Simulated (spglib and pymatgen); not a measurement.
Ti2Sb: one structure

A powder of Ti$_{2}$Sb is tetragonal.

Simulated powder pattern, Cu Kα, λ = 1.54184 Å (kinematic, ideal powder, no thermal factors, no anomalous dispersion; the 18 strongest lines at most, above 1 %, up to 2θ = 90°):

| 2θ (°) | I/Imax (%) |
|---|---|
| 23.48 | 39 |
| 24.16 | 22 |
| 29.14 | 27 |
| 32.29 | 44 |
| 34.57 | 47 |
| 36.59 | 27 |
| 38.20 | 16 |
| 40.73 | 100 |
| 46.31 | 50 |
| 49.12 | 20 |
| 52.91 | 11 |
| 60.42 | 23 |
| 67.58 | 15 |
| 69.81 | 14 |
| 72.66 | 13 |
| 74.91 | 11 |
| 79.38 | 9.9 |
| 82.00 | 24 |

**Question.** What lattice and cell parameters give these lines?

**Answer.** Centring I, a = 3.9207 Å, b = 3.9207 Å, c = 14.7365 Å, α = 90.00°, β = 90.00°, γ = 90.00°. Lines: 23.48° (101), 24.16° (004), 29.14° (103), 32.29° (110), 34.57° (112), 36.59° (006), 38.20° (105), 40.73° (114), 46.31° (200), 49.12° (107), 52.91° (204), 60.42° (206), 67.58° (220), 69.81° (217), 72.66° (1 1 10), 74.91° (1 0 11), 79.38° (226), 82.00° (314). The structure behind the pattern has space group I4/mmm (No. 139); the lines alone need not fix it.

Coordinates from mp-1206780 of the Materials Project (computed, not measured). Analysis: spglib and pymatgen, 0.01 Å.
